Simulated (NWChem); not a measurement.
C₂H₆AlFO; SMILES C[O][Al]([CH3])[F]

```xyz
11

Al     0.2293     0.3522    -0.2418
F     -1.2542     0.6911    -0.9267
C      1.5199     1.7565     0.0609
H      2.4402     1.3684     0.5221
H      1.1056     2.5359     0.7208
H      1.7911     2.2516    -0.8855
O      0.5562    -1.2503     0.1723
C     -0.0234    -2.5117     0.1447
H     -0.0930    -2.9306     1.1644
H     -1.0417    -2.5089    -0.2859
H      0.5903    -3.2091    -0.4531
```
Atoms are numbered in this order, from 1.

Computed with NWChem. Pople sets run with spherical d functions. STO-3G and 3-21G are far too small for this property and stand as cheap habits. All runs use the structure optimised with PBE0/def2-SVP. B3LYP is NWChem's, with the RPA form of VWN correlation. Field at 589 nm.

Task: Order these by “anisotropy (bohr³)”, lowest first: B3LYP/def2-SVPD; B3LYP/6-31G*; B3LYP/STO-3G.

Result: B3LYP/6-31G* (17.8), B3LYP/def2-SVPD (19.0), B3LYP/STO-3G (19.9)
